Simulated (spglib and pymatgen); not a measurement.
Sc₃Al structure problem

An unreduced description of a crystal follows.

```yaml
crystal:
  lattice:
    - [-2.66119, 3.54813, -4.49113]
    - [1.67197, 3.44526, -7.13999]
    - [-0.35050, -6.29368, -0.32894]
  atoms:
    - { symbol: Al, position: [0.82530, 0.08024, 0.78657] }
    - { symbol: Al, position: [0.65864, 0.58024, 0.45324] }
    - { symbol: Sc, position: [0.32077, 0.08024, 0.29110] }
    - { symbol: Sc, position: [0.64957, 0.58024, 0.94870] }
    - { symbol: Sc, position: [0.16317, 0.58024, 0.94870] }
    - { symbol: Sc, position: [0.83437, 0.08024, 0.29110] }
    - { symbol: Sc, position: [0.32077, 0.08024, 0.77750] }
    - { symbol: Sc, position: [0.16317, 0.58024, 0.46230] }
```

Problem. Reduce this cell to its standard setting and name the space group.

Solution. Hexagonal, point group 6/mmm, Pearson symbol hP8; the primitive cell holds 8 atoms. Sites, in one of the equivalent choices of origin:

Space group P6₃/mmc (No. 194); a = b = 6.312 Å, c = 5.080 Å, α = β = 90.00°, γ = 120.00°

```csv
atom,site,symmetry,x,y,z
Sc,6h,mm2,0.1712,0.3424,0.2500
Al,2d,-6m2,0.6667,0.3333,0.2500
```

Coordinates from mp-862259 of the Materials Project (computed, not measured). Worked out with spglib and pymatgen to 0.01 Å.
